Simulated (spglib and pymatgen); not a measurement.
Consider the following.

```
CELL_PARAMETERS angstrom
      2.21452    -8.25334     0.00000
      2.21452     8.25334     0.00000
      0.00000     0.00000     9.02971
ATOMIC_POSITIONS crystal
  Nd 0.20536 0.79464 0.25000
  Nd 0.79464 0.20536 0.75000
  Nd 0.00000 0.00000 0.50000
  Nd 0.00000 0.00000 0.00000
  Zn 0.81414 0.18586 0.39075
  Zn 0.18586 0.81414 0.60925
  Zn 0.18586 0.81414 0.89075
  Zn 0.81414 0.18586 0.10925
  Zn 0.65640 0.34360 0.48439
  Zn 0.34360 0.65640 0.51561
  Zn 0.34360 0.65640 0.98439
  Zn 0.65640 0.34360 0.01561
  Zn 0.39400 0.60600 0.25000
  Zn 0.60600 0.39400 0.75000
  Sn 0.55460 0.44540 0.25000
  Sn 0.44540 0.55460 0.75000
```

Q: Reduce this cell to its standard setting and name the space group.

A: Orthorhombic, point group mmm, Pearson symbol oS32; the primitive cell holds 16 atoms. Sites, in one of the equivalent choices of origin:

Space group Cmcm (No. 63); a = 4.4290 Å, b = 16.5067 Å, c = 9.0297 Å, α = 90.00°, β = 90.00°, γ = 90.00°

| atom | site | symmetry | x | y | z |
|---|---|---|---|---|---|
| Nd | 4c | m2m | 0.0000 | 0.2054 | 0.2500 |
| Nd | 4a | 2/m.. | 0.0000 | 0.0000 | 0.0000 |
| Zn | 8f | m.. | 0.0000 | 0.1859 | 0.6092 |
| Zn | 8f | m.. | 0.0000 | 0.6564 | 0.0156 |
| Zn | 4c | m2m | 0.0000 | 0.3940 | 0.2500 |
| Sn | 4c | m2m | 0.0000 | 0.5546 | 0.2500 |

Structure: Materials Project mp-1189924, relaxed with DFT. Analysis: spglib and pymatgen, 0.01 Å.
